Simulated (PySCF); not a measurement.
A small calculation by hand: chemical shift, span and skew from a shielding tensor

Ga(H)(Et)(OH) (C₂H₇GaO), SMILES [OH][GaH][CH2]C. Atoms are numbered in the order given.

```xyz
11

Ga    -0.3596    -0.6307     0.0000
H     -1.3748    -1.8223     0.0000
C     -0.6786     1.3295     0.0000
C      0.5958     2.1810     0.0000
H     -1.3084     1.5608    -0.8775
H     -1.3084     1.5608     0.8775
H      1.2205     1.9828     0.8870
H      1.2205     1.9828    -0.8870
H      0.3716     3.2614     0.0000
O      1.3515    -1.1938     0.0000
H      2.0101    -0.4874     0.0000
```

Geometry optimised at B3LYP-D3(BJ)/def2-SVP. The structure was generated by enumeration; whether it is a known compound was not checked. The values are those of a single conformer.

GIAO shieldings from PySCF with PBE/pcSseg-1, non-relativistic, no solvent. The symmetric part of the tensor of C4 has the principal values 161.9, 162.7, 182.4 ppm. The same nucleus in TMS has σ = 182.0 ppm at this level (PySCF, at its B3LYP-D3(BJ)/def2-TZVP geometry).

Question: Work out the isotropic shielding, the ¹³C shift against TMS, the span and the skew.

Answer: 
σ(iso) = (σ11 + σ22 + σ33)/3 = 169.0 ppm. δ = σ(ref) − σ(iso) = 182.0 − (169.0) = 13.0 ppm.
Span Ω = σ33 − σ11 = 20.5 ppm. Skew κ = 3(σ(iso) − σ22)/Ω = 0.92. Tumbling in solution averages the tensor to δ; in a static solid the shielding alone would spread this spin-1/2 line over Ω.
